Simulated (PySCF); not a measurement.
Gas-phase reaction: ZnH₂ + 2 HF ⇌ ZnF₂ + 4 H

Energies from PySCF, thermal terms from the rigid-rotor harmonic-oscillator model, ideal gas at 1 bar. † marks an energy on the PBE0/def2-TZVP geometry and frequencies; other levels use their own. MP2 and CCSD(T) freeze the core. Open shells (unrestricted): H (multiplicity 2); the rest are closed-shell singlets. B3LYP is the form with VWN-RPA correlation. Zn: all electrons, no relativistic terms. ZnH₂: computed as isolated molecules; such fragments, hydroxides, amides, oligomers or adducts are transient or little studied in the gas. MP2 isn't extrapolated to the basis-set limit; its ΔH°(298 K) is 654.0 kJ in def2-SVP and 718.4 kJ in def2-TZVPP. CCSD(T) isn't extrapolated to the basis-set limit; its ΔH°(298 K) is 705.7 kJ in def2-SVP and 762.7 kJ in def2-TZVPP. The harmonic model lacks anharmonicity and excited electronic states, which grow with temperature; levels with a mode under 35 cm⁻¹ are left out.

| level | ΔE electronic, kJ | ΔH°(298 K), kJ | ΔS°(298 K), J/K | ΔG°(800 K), kJ |
|---|---|---|---|---|
| B3LYP/def2-TZVP† | 817 | 757 | 164 | 615 |
| BLYP/def2-TZVP† | 800 | 740 | 164 | 598 |
| CCSD(T)/def2-TZVPP† | 822 | 763 | 164 | 620 |
| MP2/def2-SVP† | 713 | 654 | 164 | 512 |
| PBE/def2-SVP | 743 | 686 | 164 | 544 |
| PBE0/def2-SVP† | 762 | 702 | 164 | 560 |
| r2SCAN/def2-TZVP† | 786 | 726 | 164 | 584 |
| LDA/def2-TZVP† | 865 | 806 | 164 | 664 |
ΔH° is lowest at MP2/def2-SVP† and highest at LDA/def2-TZVP†. No reference value is set beside these.
